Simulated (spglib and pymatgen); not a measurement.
Here is the system:

```yaml
crystal:
  lattice:
    - [-2.15341, 4.84922, 6.22579]
    - [2.15341, -4.84922, 6.22579]
    - [2.15341, 4.84922, -6.22579]
  atoms:
    - { symbol: Yb, position: [0.50000, 0.50000, 0.00000] }
    - { symbol: Yb, position: [0.20169, 0.20169, 0.00000] }
    - { symbol: Yb, position: [0.79831, 0.79831, 0.00000] }
    - { symbol: Ga, position: [0.08389, 0.36386, 0.72003] }
    - { symbol: Ga, position: [0.91611, 0.63614, 0.27997] }
    - { symbol: Ga, position: [0.64383, 0.36386, 0.27997] }
    - { symbol: Ga, position: [0.35617, 0.63614, 0.72003] }
    - { symbol: Ga, position: [0.79018, 0.15594, 0.63424] }
    - { symbol: Ga, position: [0.20982, 0.84406, 0.36576] }
    - { symbol: Ga, position: [0.52170, 0.15594, 0.36576] }
    - { symbol: Ga, position: [0.47830, 0.84406, 0.63424] }
    - { symbol: Ga, position: [0.00000, 0.50000, 0.50000] }
    - { symbol: Pd, position: [0.82068, 0.00000, 0.82068] }
    - { symbol: Pd, position: [0.17932, 0.00000, 0.17932] }
```

### Question
What is the symmetry of this crystal? Give space group, standard cell and sites.

### Answer
Orthorhombic, point group mmm, Pearson symbol oI28; the primitive cell holds 14 atoms. Sites, in one of the equivalent choices of origin:

Space group Immm (No. 71); a = 4.307 Å, b = 9.698 Å, c = 12.452 Å, α = 90.00°, β = 90.00°, γ = 90.00°

```csv
atom,site,symmetry,x,y,z
Yb,2c,mmm,0.0000,0.0000,0.5000
Yb,4i,mm2,0.0000,0.0000,0.2017
Ga,8l,m..,0.0000,0.2800,0.3639
Ga,8l,m..,0.0000,0.3658,0.1559
Ga,2b,mmm,0.5000,0.0000,0.0000
Pd,4g,m2m,0.0000,0.1793,0.0000
```

Coordinates from mp-1104297 of the Materials Project (computed, not measured). (spglib and pymatgen; tolerance 0.01 Å.)
